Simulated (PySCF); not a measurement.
Gas-phase reaction: 2 GaH₃ + 2 FO = 2 GaOH + 4 H + F₂

Computed with PySCF and rigid-rotor harmonic-oscillator thermochemistry at 1 bar. † marks an energy on the PBE0/def2-TZVP geometry and frequencies; other levels use their own. 6-31G* has spherical d functions here. Open shells (unrestricted): FO (multiplicity 2, electronic degeneracy 4), H (multiplicity 2); the rest are closed-shell singlets. Spin-orbit splitting is ignored; it lowers the true energy and changes the entropy of FO. B3LYP is the form with VWN-RPA correlation. Ga: all electrons, no relativistic terms. GaH₃, GaOH: computed as isolated molecules; such fragments, hydroxides, amides, oligomers or adducts are transient or little studied in the gas. The harmonic model lacks anharmonicity and excited electronic states, which grow with temperature; levels with a mode under 35 cm⁻¹ are left out.

| level | ΔE electronic, kJ | ΔH°(298 K), kJ | ΔS°(298 K), J/K | ΔG°(2500 K), kJ |
|---|---|---|---|---|
| B3LYP/def2-TZVP† | 138 | 110 | 285 | -686 |
| BLYP/def2-TZVP† | 116 | 87 | 285 | -708 |
| HF/6-31G* | 145 | 118 | 283 | -672 |
| PBE/def2-TZVP† | 110 | 81 | 285 | -714 |
| LDA/def2-TZVP† | 151 | 122 | 285 | -673 |
ΔH° is lowest at PBE/def2-TZVP† and highest at LDA/def2-TZVP†. No reference value is set beside these.
